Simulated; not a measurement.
## CdS1-xSex: energy of mixing

What does it cost to mix the two end members?

Calculated with an electronic-structure code, PBEsol, PAW files of the set soft_1, cutoff 600 eV, Fermi–Dirac smearing 0.02 eV, k-mesh 4×4×4, no spin polarisation, no spin-orbit coupling.

Each composition is one ordered cell of the wurtzite structure with 8 sites to fill (x is the share of Se on the S sites), chosen so that its near-neighbour pairs are as close to random as the cell allows, with cell and atoms relaxed. The cell at x = 0.25: a = 8.3360 Å, b = 8.3319 Å, c = 6.7881 Å, α = 90.00°, β = 90.03°, γ = 119.98°.

```
atom       x       y       z
  Cd  0.1574  0.3287  0.9947
  Cd  0.3339  0.1670  0.5146
  Cd  0.1574  0.8287  0.9947
  Cd  0.3339  0.6670  0.5146
  Cd  0.6759  0.3379  0.9938
  Cd  0.8327  0.1663  0.4961
  Cd  0.6759  0.8379  0.9938
  Cd  0.8327  0.6663  0.4961
  Se  0.3356  0.1678  0.1267
  Se  0.3356  0.6678  0.1267
   S  0.1630  0.3315  0.6231
   S  0.1630  0.8315  0.6231
   S  0.8314  0.1657  0.1231
   S  0.6702  0.3351  0.6213
   S  0.8314  0.6657  0.1231
   S  0.6702  0.8351  0.6213
```

| x | formula | space group | mixing energy for each mixed site (meV) |
| --- | --- | --- | --- |
| 0 | CdS | P6_3mc | 0.0 |
| 0.25 | Cd4SeS3 | Pm | 8.4 |
| 0.375 | Cd8Se3S5 | Cm | 9.4 |
| 0.5 | Cd2SeS | Cm | 9.9 |
| 0.625 | Cd8Se5S3 | Cm | 9.1 |
| 0.75 | Cd4Se3S | Pm | 7.9 |
| 0.875 | Cd8Se7S | P3m1 | 4.0 |
| 1 | CdSe | P6_3mc | 0.0 |

**Question.** Fit the trend and give the value at x = 0.125, a row left out above.

The law is y = (1 − x) y0 + x y1 − b x(1 − x). With w = x(1 − x) and δ the distance of each inner row from the straight line, b = −Σδw/Σw².

```
    x       w    δ
 0.25  0.1875  8.4
0.375  0.2344  9.4
  0.5  0.2500  9.9
0.625  0.2344  9.1
 0.75  0.1875  7.9
0.875  0.1094  4.0
```

Σδw = 10.3 and Σw² = 0.2546, so b = −40 meV. At x = 0.125 the law gives 4.4 meV. The run itself gives 4.4 meV, so the estimate misses by 0.0 meV; the fitted rows themselves lie up to 0.8 meV off the law.

The interaction parameter of a regular solution is Ω = −b = 40 meV for each mixed site. It is positive, and Ω/2k_B = 235 K is the top of the miscibility gap in that model, a rough figure that leaves out vibrations, ordering and substrate strain.

One small ordered cell stands for each composition, so a random alloy may differ.

Wall times in the study that this comes from, which may hold more runs than are used here (cell relaxation and bands, PBEsol, 16 atoms, k-mesh 4×4×4, cutoff 600 eV), on shared hosts:

| formula | hardware | wall time |
| --- | --- | --- |
| CdS | 4 threads of Arm Neoverse V2 | 2.2 min |
| Cd8SeS7 | 4 threads of Arm Neoverse V1 | 4.6 min |
| Cd4SeS3 | 4 threads of Arm Neoverse V2 | 6.7 min |
| Cd8Se3S5 | 4 threads of Arm Neoverse V1 | 9.5 min |
| Cd2SeS | 4 threads of Arm Neoverse V1 | 9.5 min |
| Cd8Se5S3 | 4 threads of Arm Neoverse V1 | 8.9 min |
| Cd4Se3S | 4 threads of Arm Neoverse V1 | 11 min |
| Cd8Se7S | 4 threads of Arm Neoverse V1 | 6.4 min |
| CdSe | 4 threads of Arm Neoverse V1 | 4.7 min |

[Logs are printed without paths, hosts, clocks, repeated set-up lines and the standing remarks that a program may print on its own settings, such as how far it seeks lower states.]
